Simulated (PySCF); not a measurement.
Gas-phase reaction: 3 SiH₂F = 2 SiH₃F + F + Si

Method: PySCF energies (xtb for GFN2) plus ideal-gas RRHO corrections (1 bar). † marks an energy on the PBE0/def2-TZVP geometry and frequencies; other levels use their own. MP2 and CCSD(T) freeze the core. 6-31G* has spherical d functions here. Open shells (unrestricted): SiH₂F (multiplicity 2), F (multiplicity 2, electronic degeneracy 6), Si (multiplicity 3, electronic degeneracy 9); the rest are closed-shell singlets. GFN2 has no spin-polarisation term. Spin-orbit splitting is ignored; it lowers the true energy and changes the entropy of F, Si. SiH₂F: computed as isolated molecules; such fragments, hydroxides, amides, oligomers or adducts are transient or little studied in the gas. MP2 isn't extrapolated to the basis-set limit; its ΔH°(298 K) is 328.0 kJ in def2-SVP and 378.5 kJ in def2-TZVPP. CCSD(T) isn't extrapolated to the basis-set limit; its ΔH°(298 K) is 286.1 kJ in def2-SVP and 336.0 kJ in def2-TZVPP. The harmonic model lacks anharmonicity and excited electronic states, which grow with temperature; levels with a mode under 35 cm⁻¹ are left out.

```tsv
level	ΔE electronic, kJ	ΔH°(298 K), kJ	ΔS°(298 K), J/K	ΔG°(1600 K), kJ
CCSD(T)/def2-SVP†	278	286	56	189
GFN2-xTB	340	345	55	250
HF/6-31G*	196	204	57	105
M06-2X/def2-TZVP†	378	386	56	288
MP2/def2-SVP†	320	328	56	231
PBE/def2-SVP	388	396	56	300
PBE0/def2-SVP†	347	354	56	257
r2SCAN/def2-TZVP†	400	408	56	311
LDA/def2-TZVP†	475	483	56	386
ωB97M-V/def2-TZVP†	344	352	56	255
```
ΔH° is lowest at HF/6-31G* and highest at LDA/def2-TZVP†. No reference value is set beside these.
